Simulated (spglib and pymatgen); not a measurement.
Space group I4/mmm (No. 139); a = b = 4.694 Å, c = 17.964 Å, α = β = γ = 90.00°

| atom | site | symmetry | x | y | z |
|---|---|---|---|---|---|
| Ba | 4e | 4mm | 0.0000 | 0.0000 | 0.3795 |
| Cu | 2a | 4/mmm | 0.0000 | 0.0000 | 0.0000 |
| S | 4c | mmm. | 0.0000 | 0.5000 | 0.0000 |
| Br | 4e | 4mm | 0.0000 | 0.0000 | 0.1831 |

The cell is strained by -3 % along [001]; perpendicular directions and fractional coordinates are kept.

Problem. Which space group has the crystal after this change?

Solution. Tetragonal, point group 4/mmm (order 16, from 16), Pearson symbol tI14. Geometry alone; nothing is said of energy. Sites in one of the equivalent settings:

Space group I4/mmm (No. 139); a = b = 4.694 Å, c = 17.425 Å, α = β = γ = 90.00°

| atom | site | symmetry | x | y | z |
|---|---|---|---|---|---|
| Ba | 4e | 4mm | 0.0000 | 0.0000 | 0.3795 |
| Cu | 2a | 4/mmm | 0.0000 | 0.0000 | 0.0000 |
| S | 4c | mmm. | 0.0000 | 0.5000 | 0.0000 |
| Br | 4e | 4mm | 0.0000 | 0.0000 | 0.1831 |

Structure: Materials Project mp-1147542, relaxed with DFT. Analysis: spglib and pymatgen, 0.01 Å.
